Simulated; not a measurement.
Computed with frozen-core CCSD(T)/def2-TZVPD // CAM-B3LYP-D3(BJ)/def2-TZVPD run with an electronic-structure code.

Input for the program:
```yaml
crystal:
  periodic: [false, false, false]
  atoms:
    - { symbol: C, position_ang: [-1.18094, -0.894034, 0.168674] }
    - { symbol: C, position_ang: [-0.048171, 0.124756, 0.247949] }
    - { symbol: C, position_ang: [-0.447128, 1.423093, -0.446702] }
    - { symbol: Si, position_ang: [1.575552, -0.584976, -0.487939] }
    - { symbol: O, position_ang: [1.518231, -0.969227, -1.998977] }
    - { symbol: H, position_ang: [-0.933664, -1.809895, 0.710813] }
    - { symbol: H, position_ang: [-1.363642, -1.173939, -0.871619] }
    - { symbol: H, position_ang: [-2.120251, -0.502175, 0.581199] }
    - { symbol: H, position_ang: [0.157874, 0.340458, 1.305797] }
    - { symbol: H, position_ang: [0.331177, 2.183837, -0.349914] }
    - { symbol: H, position_ang: [-0.596714, 1.248226, -1.514873] }
    - { symbol: H, position_ang: [-1.378174, 1.840922, -0.040983] }
    - { symbol: H, position_ang: [2.589618, 0.482246, -0.094011] }
    - { symbol: H, position_ang: [1.896225, -1.709295, 0.489587] }
basis:
  gaussian: { orbitals: def2-TZVPD }
correlation:
  method: ccsd_t
total_charge: -1
```

Output:

```
Functional definition: HF
1894 factors; integrals over basis functions are off by at most 9.9e-4 eV
mean field evaluation 1: about -13132.1677 eV, gradient 4.2e1 eV
mean field evaluation 2: about -13132.2390 eV, gradient 4.2e1 eV
mean field evaluation 4: about -13136.7052 eV, gradient 5.6e0 eV
mean field evaluation 8: about -13136.8080 eV, gradient 3.5e-1 eV
mean field evaluation 16: about -13132.1680 eV, gradient 4.2e1 eV
mean field -13136.80847194 eV, -482.7688068953 hartree, gradient 2.8e-6 eV, S^2 0.000000; 0 other end points of the search recorded, 0 dependent functions left out
9 core orbitals not correlated
reference -13136.80847194 eV, -482.7688068953 hartree; 16, 16 occupied and 250, 250 virtual orbitals, 1894 factors
second order -24.50674383 eV of doubles, -0.00000000 eV of singles
cycle   1  -25.03527550 eV  change   -5.3e-1 eV  update   1.3e-1
cycle   2  -25.65766233 eV  change   -6.2e-1 eV  update   4.2e-2
cycle   3  -25.85084455 eV  change   -1.9e-1 eV  update   2.3e-2
cycle   4  -25.84905626 eV  change    1.8e-3 eV  update   5.6e-3
cycle   5  -25.84530296 eV  change    3.8e-3 eV  update   2.9e-3
cycle   6  -25.84572125 eV  change   -4.2e-4 eV  update   1.1e-3
cycle   7  -25.84575251 eV  change   -3.1e-5 eV  update   4.9e-4
cycle   8  -25.84558041 eV  change    1.7e-4 eV  update   2.3e-4
cycle   9  -25.84555623 eV  change    2.4e-5 eV  update   8.5e-5
cycle  10  -25.84563672 eV  change   -8.0e-5 eV  update   4.2e-5
cycle  11  -25.84559392 eV  change    4.3e-5 eV  update   1.8e-5
cycle  12  -25.84558491 eV  change    9.0e-6 eV  update   8.1e-6
perturbative correction -1.04767459 eV, -0.0385013311 hartree
Total energy: -13163.70173144 eV, -483.7571159530 hartree
```

Cost: roughly 60 core-minutes.
